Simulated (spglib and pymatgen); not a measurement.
This cell was written in a non-standard basis with a shifted origin.

```cif
data_Cu12Eu12Ge12
_chemical_formula_sum 'Cu12 Eu12 Ge12'
_space_group_name_H-M_alt 'P 1'
_space_group_IT_number 1
_cell_length_a 22.92535
_cell_length_b 22.47917
_cell_length_c 23.74122
_cell_angle_alpha 161.234
_cell_angle_beta 158.189
_cell_angle_gamma 11.322
loop_
_space_group_symop_operation_xyz
  'x, y, z'
loop_
_atom_site_label
_atom_site_type_symbol
_atom_site_fract_x
_atom_site_fract_y
_atom_site_fract_z
_atom_site_occupancy
Cu1 Cu 0.30603 0.20143 0.67981 1
Cu2 Cu 0.30603 0.16803 0.34671 1
Cu3 Cu 0.30603 0.37523 0.35361 1
Cu4 Cu 0.80603 0.38003 0.18671 1
Cu5 Cu 0.30603 0.00803 0.68671 1
Cu6 Cu 0.80603 0.03743 0.18281 1
Cu7 Cu 0.30603 0.51063 0.35061 1
Cu8 Cu 0.80603 0.20523 0.85061 1
Cu9 Cu 0.30603 0.34283 0.68281 1
Cu10 Cu 0.80603 0.54003 0.84671 1
Cu11 Cu 0.80603 0.34663 0.85361 1
Cu12 Cu 0.80603 0.17283 0.17981 1
Eu1 Eu 0.80603 0.81183 0.55251 1
Eu2 Eu 0.80603 0.89713 0.47361 1
Eu3 Eu 0.80603 0.15133 0.56081 1
Eu4 Eu 0.30603 0.06473 0.97361 1
Eu5 Eu 0.80603 0.48333 0.55981 1
Eu6 Eu 0.30603 0.30783 0.05251 1
Eu7 Eu 0.30603 0.73623 0.98091 1
Eu8 Eu 0.30603 0.65093 0.05981 1
Eu9 Eu 0.80603 0.24023 0.48091 1
Eu10 Eu 0.30603 0.39673 0.97261 1
Eu11 Eu 0.80603 0.56313 0.47261 1
Eu12 Eu 0.30603 0.98493 0.06081 1
Ge1 Ge 0.80603 0.50153 0.17511 1
Ge2 Ge 0.30603 0.86333 0.67511 1
Ge3 Ge 0.30603 0.54173 0.68191 1
Ge4 Ge 0.80603 0.87603 0.84821 1
Ge5 Ge 0.30603 0.67203 0.68521 1
Ge6 Ge 0.80603 0.00633 0.85151 1
Ge7 Ge 0.80603 0.71303 0.18521 1
Ge8 Ge 0.30603 0.83503 0.34821 1
Ge9 Ge 0.80603 0.68473 0.85831 1
Ge10 Ge 0.30603 0.04653 0.35831 1
Ge11 Ge 0.80603 0.83673 0.18191 1
Ge12 Ge 0.30603 0.71133 0.35151 1
```

**Question.** Find the space group, the conventional cell and the occupied Wyckoff positions.

**Answer.** Orthorhombic, point group mmm, Pearson symbol oP36; the primitive cell holds 36 atoms. Sites, in one of the equivalent choices of origin:

Space group Pnma (No. 62); a = 22.4792 Å, b = 4.5010 Å, c = 7.6376 Å, α = 90.00°, β = 90.00°, γ = 90.00°

```tsv
atom	site	symmetry	x	y	z
Eu	4c	.m.	0.0020	0.2500	0.7858
Eu	4c	.m.	0.1662	0.2500	0.7069
Eu	4c	.m.	0.1668	0.7500	0.2941
Cu	4c	.m.	0.0973	0.2500	0.0839
Cu	4c	.m.	0.2357	0.2500	0.0869
Cu	4c	.m.	0.4360	0.2500	0.0800
Ge	4c	.m.	0.2705	0.2500	0.4185
Ge	4c	.m.	0.0691	0.2500	0.4084
Ge	4c	.m.	0.3975	0.2500	0.4152
```

The structure is the DFT-relaxed one (GGA, GGA+U or r2SCAN) of Materials Project entry mp-1198564. (spglib and pymatgen; tolerance 0.01 Å.)
